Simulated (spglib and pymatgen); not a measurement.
The cell below is in an arbitrary setting: basis, origin, orientation and order of atoms are not standard.

```
CELL_PARAMETERS angstrom
     -0.79675     2.14613    -7.63872
      5.72593    -5.12744     2.12459
      0.70914    -3.04234    -9.25351
ATOMIC_POSITIONS crystal
  Sn 0.65686 0.08945 0.00709
  Sn 0.65686 0.08945 0.50709
  Zr 0.90686 0.58945 0.25709
  Zr 0.90686 0.83945 0.75709
  Zr 0.65686 0.33945 0.75709
  Zr 0.65686 0.83945 0.25709
  Zr 0.40686 0.33945 0.25709
  Zr 0.40686 0.58945 0.75709
```

Q: Reduce this cell to its standard setting and name the space group.

A: Cubic, point group m-3m, Pearson symbol cP8, A15 (Cr3Si type) structure; the primitive cell holds 8 atoms. Sites, in one of the equivalent choices of origin:

Space group Pm-3n (No. 223); a = b = c = 5.639 Å, α = β = γ = 90.00°

```tsv
atom	site	symmetry	x	y	z
Zr	6c	-4m.2	0.0000	0.5000	0.2500
Sn	2a	m-3.	0.0000	0.0000	0.0000
```

Structure: Materials Project mp-30876, relaxed with DFT. By spglib and pymatgen, symprec 0.01 Å.
